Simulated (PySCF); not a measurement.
Gas-phase reaction: TaOCl3 + 2 HOCl ⇌ TaCl5 + O2 + H2O

Energies from PySCF (xtb for GFN2), thermal terms from the rigid-rotor harmonic-oscillator model, ideal gas at 1 bar. † marks an energy on the PBE0/def2-TZVP geometry and frequencies; other levels use their own. CCSD(T) freezes the core. Open shells (unrestricted): O2 (multiplicity 3); the rest are closed-shell singlets. GFN2 has no spin-polarisation term. Ta: scalar-relativistic def2 core potential, no spin-orbit coupling. CCSD(T) isn't extrapolated to the basis-set limit.

GFN2-xTB gives ΔH°(298 K) = 33 kJ.

What do CCSD(T)/def2-SVP†, PBE0/def2-SVP†, ωB97X-V/def2-TZVP† give?

CCSD(T)/def2-SVP†: -128 kJ; PBE0/def2-SVP†: -156 kJ; ωB97X-V/def2-TZVP†: -102 kJ. For scale, ΔH°(298 K) is 33 kJ at this level, -93 kJ at ωB97M-V/def2-TZVP†, and runs from -184 to 33 kJ over the 17 levels computed († marks an energy on the PBE0/def2-TZVP geometry).
